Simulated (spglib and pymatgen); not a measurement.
**LaMgTl in P-62m**

Space group P-62m (No. 189); a = b = 7.835 Å, c = 4.835 Å, α = β = 90.00°, γ = 120.00°

```tsv
atom	site	symmetry	x	y	z
La	3f	m2m	0.0000	0.4240	0.0000
Mg	3g	m2m	0.2440	0.2440	0.5000
Tl	2d	-6..	0.3333	0.6667	0.5000
Tl	1a	-62m	0.0000	0.0000	0.0000
```

The cell is strained by +3 % along [111]; perpendicular directions and fractional coordinates are kept.

Task: Give the symmetry of the changed crystal and its independent sites.

Result: Monoclinic, point group m (order 2, from 12), Pearson symbol mS18. Geometry alone; nothing is said of energy. Sites in one of the equivalent settings:

Space group Cm (No. 8); a = 8.006 Å, b = 13.571 Å, c = 4.876 Å, α = γ = 90.00°, β = 91.51°

| atom | site | symmetry | x | y | z |
|---|---|---|---|---|---|
| La | 2a | m | 0.5760 | 0.0000 | 0.0000 |
| La | 4b | 1 | 0.2120 | 0.2120 | 0.0000 |
| Mg | 4b | 1 | 0.3780 | 0.3780 | 0.5000 |
| Mg | 2a | m | 0.7440 | 0.5000 | 0.5000 |
| Tl | 4b | 1 | 0.5000 | 0.1667 | 0.5000 |
| Tl | 2a | m | 0.0000 | 0.0000 | 0.0000 |

Coordinates from mp-11985 of the Materials Project (computed, not measured). By spglib and pymatgen, symprec 0.01 Å.
